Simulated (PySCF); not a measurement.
Gas-phase reaction: 2 Cl + C3H4 (propyne) = CHCl2 + C2H3 (vinyl)

Method: PySCF energies plus ideal-gas RRHO corrections (1 bar). † marks an energy on the PBE0/def2-TZVP geometry and frequencies; other levels use their own. 6-31G* has spherical d functions here. Open shells (unrestricted): Cl (multiplicity 2, electronic degeneracy 6), CHCl2 (multiplicity 2), C2H3 (vinyl) (multiplicity 2); the rest are closed-shell singlets. Spin-orbit splitting is ignored; it lowers the true energy and changes the entropy of Cl. B3LYP is the form with VWN-RPA correlation. CHCl2: computed as isolated molecules; such fragments, hydroxides, amides, oligomers or adducts are transient or little studied in the gas. The harmonic model lacks anharmonicity and excited electronic states, which grow with temperature; levels with a mode under 35 cm⁻¹ are left out.

ΔH° and ΔS° at 298 K: B3LYP/6-31G* -37 kJ, -69 J/K; BLYP/def2-TZVP† -54 kJ, -68 J/K; M06-2X/def2-TZVP† -50 kJ, -68 J/K.

With the heat capacities included, give log10 K (1 bar) at 500, 800, 1200, 1400, 1800 K from B3LYP/6-31G*, BLYP/def2-TZVP†, M06-2X/def2-TZVP†.


```csv
T (K),B3LYP/6-31G*,BLYP/def2-TZVP†,M06-2X/def2-TZVP†
500,0.2,2.1,1.6
800,-1.3,-0.1,-0.4
1200,-2.2,-1.3,-1.5
1400,-2.4,-1.7,-1.8
1800,-2.8,-2.2,-2.3
```
